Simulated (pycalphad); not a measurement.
## Phase fractions of Ti-4.3Fe (at.%)

All values are pycalphad results on the COST 507 light-alloy database (1999) (1 atm), not direct measurements. The data set is of 1999 and partly superseded. Phase fractions are per mole of atoms. Diffusion is slow at the low end, where real alloys seldom reach equilibrium.

| T (°C) | LIQUID | BCC_A2 | HCP_A3 | FETI |
|---|---|---|---|---|
| 1597 | 1.000 | - | - | - |
| 1517 | 0.263 | 0.737 | - | - |
| 1437 | - | 1.000 | - | - |
| 757 | - | 0.862 | 0.138 | - |
| 677 | - | 0.518 | 0.482 | - |
| 597 | - | 0.372 | 0.628 | - |
| 517 | - | - | 0.915 | 0.085 |
| 437 | - | - | 0.914 | 0.086 |
| 357 | - | - | 0.914 | 0.086 |
| 277 | - | - | 0.914 | 0.086 |

Database names, with the compositions (at.%) that they take in these runs: FETI: Ti 50 Fe 50. BCC_A2 is bcc; HCP_A3 is hcp.
